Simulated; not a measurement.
H4Al2Cl2, singlet, at a GFN2-xTB geometry (such geometries of metal compounds can be far from the true shape). Base run: HF/6-31G.

The program was given this input:
Input for the program:
```yaml
crystal:
  periodic: [false, false, false]
  atoms:
    - {symbol: Al, position_ang: [1.55620752, -0.01473727, 0.00364963]}
    - {symbol: Al, position_ang: [-1.55620752, 0.01473727, -0.00364963]}
    - {symbol: Cl, position_ang: [0.01456879, 1.54563243, 0.02913942]}
    - {symbol: H, position_ang: [2.25190098, -0.04718921, 1.37716227]}
    - {symbol: H, position_ang: [2.25882487, 0.00447267, -1.36658368]}
    - {symbol: Cl, position_ang: [-0.01456879, -1.54563243, -0.02913942]}
    - {symbol: H, position_ang: [-2.25882487, -0.00447267, 1.36658368]}
    - {symbol: H, position_ang: [-2.25190098, 0.04718921, -1.37716227]}
basis:
  gaussian:
    orbitals: 6-31G
hamiltonian:
  xc: hf
```

Each row names what was changed in the base input (with any setting that the change needs).

| change | ΔE vs base (eV) | outcome |
|---|---|---|
| base | 0.00 | converged |
| occupation = up:Ag:9 B1g:2 B1u:6 B2g:3 B2u:4 B3g:1 B3u:6 Au:1 down:Ag:9 B1g:2 B1u:6 B2g:3 B2u:4 B3g:1 B3u:6 Au:1 | - | input refused |
| occupation = up:Ag:9 B1g:2 B1u:5 B2g:3 B2u:4 B3g:3 B3u:6 down:Ag:9 B1g:2 B1u:5 B2g:3 B2u:4 B3g:3 B3u:6 | 30.89 | converged |
| occupation = up:Ag:9 B1g:2 B1u:7 B2g:3 B2u:4 B3g:1 B3u:6 down:Ag:9 B1g:2 B1u:7 B2g:3 B2u:4 B3g:1 B3u:6 | 23.34 | converged |
| occupation = up:Ag:9 B1g:2 B1u:6 B2g:3 B2u:4 B3g:2 B3u:6 down:Ag:9 B1g:2 B1u:6 B2g:3 B2u:4 B3g:2 B3u:6 | 0.00 | converged |
| occupation = up:Ag:9 B1g:2 B1u:7 B2g:3 B2u:3 B3g:2 B3u:6 down:Ag:9 B1g:2 B1u:7 B2g:3 B2u:3 B3g:2 B3u:6 | 21.21 | converged |
| symmetry_tolerance_ang = 0.01 | 0.00 | converged |

- occupation = up:Ag:9 B1g:2 B1u:6 B2g:3 B2u:4 B3g:1 B3u:6 Au:1 down:Ag:9 B1g:2 B1u:6 B2g:3 B2u:4 B3g:1 B3u:6 Au:1: ended with `Error: 1 electrons of one spin were asked for in irrep 7 (counted from 0), which has 0 orbitals`
